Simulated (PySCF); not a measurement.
Gas-phase reaction: SiO2 + 3 Cl ⇌ SiOCl2 + ClO

Computed with PySCF (xtb for GFN2) and rigid-rotor harmonic-oscillator thermochemistry at 1 bar. † marks an energy on the PBE0/def2-TZVP geometry and frequencies; other levels use their own. 6-31G* has spherical d functions here. Open shells (unrestricted): Cl (multiplicity 2), ClO (multiplicity 2); the rest are closed-shell singlets. GFN2 has no spin-polarisation term. Spin-orbit splitting is ignored; it lowers the true energy and changes the entropy of Cl, ClO. B3LYP is the form with VWN-RPA correlation. SiOCl2: computed as isolated molecules; such fragments, hydroxides, amides, oligomers or adducts are transient or little studied in the gas.

```json
[
 {"level": "B3LYP/6-31G*", "ΔH°(298 K), kJ": "-408"},
 {"level": "BLYP/def2-TZVP†", "ΔH°(298 K), kJ": "___"},
 {"level": "GFN2-xTB", "ΔH°(298 K), kJ": "___"},
 {"level": "M06-2X/def2-TZVP†", "ΔH°(298 K), kJ": "-457"},
 {"level": "PBE/def2-SVP", "ΔH°(298 K), kJ": "-476"},
 {"level": "PBE/def2-TZVP†", "ΔH°(298 K), kJ": "___"},
 {"level": "r2SCAN/def2-TZVP†", "ΔH°(298 K), kJ": "-483"},
 {"level": "LDA/def2-TZVP†", "ΔH°(298 K), kJ": "___"},
 {"level": "ωB97M-V/def2-TZVP†", "ΔH°(298 K), kJ": "-470"}
]
```

Task: Fill in the missing entries.

Result: 
- BLYP/def2-TZVP†, ΔH°(298 K), kJ: -423
- GFN2-xTB, ΔH°(298 K), kJ: -232
- PBE/def2-TZVP†, ΔH°(298 K), kJ: -495
- LDA/def2-TZVP†, ΔH°(298 K), kJ: -608
